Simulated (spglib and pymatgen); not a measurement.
# HfFeGe structure problem

Space group P-62m (No. 189); a = b = 6.6715 Å, c = 3.6631 Å, α = β = 90.00°, γ = 120.00°

| atom | site | symmetry | x | y | z |
|---|---|---|---|---|---|
| Hf | 3g | m2m | 0.4104 | 0.4104 | 0.5000 |
| Fe | 3f | m2m | 0.0000 | 0.2513 | 0.0000 |
| Ge | 1b | -62m | 0.0000 | 0.0000 | 0.5000 |
| Ge | 2c | -6.. | 0.3333 | 0.6667 | 0.0000 |

Q: Which lines does a powder of this crystal give with neutron radiation (λ = 1.5401 Å)?

A: Simulated powder pattern, neutron, λ = 1.5401 Å (kinematic, ideal powder, no thermal factors, coherent scattering alone; the 30 strongest lines at most, above 1 %, up to 2θ = 90°):

| 2θ (°) | d (Å) | I/Imax (%) | hkl |
|---|---|---|---|
| 15.32 | 5.778 | 3.0 | (1 0 -1 0) |
| 24.27 | 3.663 | 4.7 | (0001) |
| 26.69 | 3.336 | 2.8 | (1 1 -2 0) |
| 36.39 | 2.466 | 90 | (1 1 -2 1) |
| 39.69 | 2.268 | 100 | (2 0 -2 1) |
| 41.30 | 2.184 | 57 | (2 1 -3 0) |
| 47.14 | 1.926 | 44 | (3 0 -3 0) |
| 48.48 | 1.876 | 54 | (2 1 -3 1) |
| 49.72 | 1.832 | 40 | (0002) |
| 53.71 | 1.705 | 2.7 | (3 0 -3 1) |
| 54.99 | 1.668 | 6.0 | (2 2 -4 0) |
| 57.44 | 1.602 | 11 | (3 1 -4 0) |
| 63.27 | 1.468 | 18 | (3 1 -4 1) |
| 64.43 | 1.444 | 9.7 | (4 0 -4 0) |
| 66.56 | 1.403 | 53 | (2 1 -3 2) |
| 69.93 | 1.344 | 4.9 | (4 0 -4 1) |
| 70.93 | 1.327 | 47 | (3 0 -3 2) |
| 71.04 | 1.325 | 7.4 | (3 2 -5 0) |
| 75.29 | 1.261 | 20 | (4 1 -5 0) |
| 76.31 | 1.246 | 82 | (3 2 -5 1) |
| 77.28 | 1.233 | 7.5 | (2 2 -4 2) |
| 79.36 | 1.206 | 14 | (3 1 -4 2) |
| 80.47 | 1.192 | 20 | (4 1 -5 1) |
| 83.58 | 1.156 | 9.7 | (5 0 -5 0) |
| 84.38 | 1.147 | 25 | (1 1 -2 3) |
| 85.52 | 1.134 | 14 | (4 0 -4 2) |
| 86.42 | 1.125 | 32 | (2 0 -2 3) |
| 87.66 | 1.112 | 11 | (3 3 -6 0) |
| 88.66 | 1.102 | 17 | (5 0 -5 1) |
| 89.70 | 1.092 | 11 | (4 2 -6 0) |

Coordinates from mp-22191 of the Materials Project (computed, not measured). By spglib and pymatgen, symprec 0.01 Å.
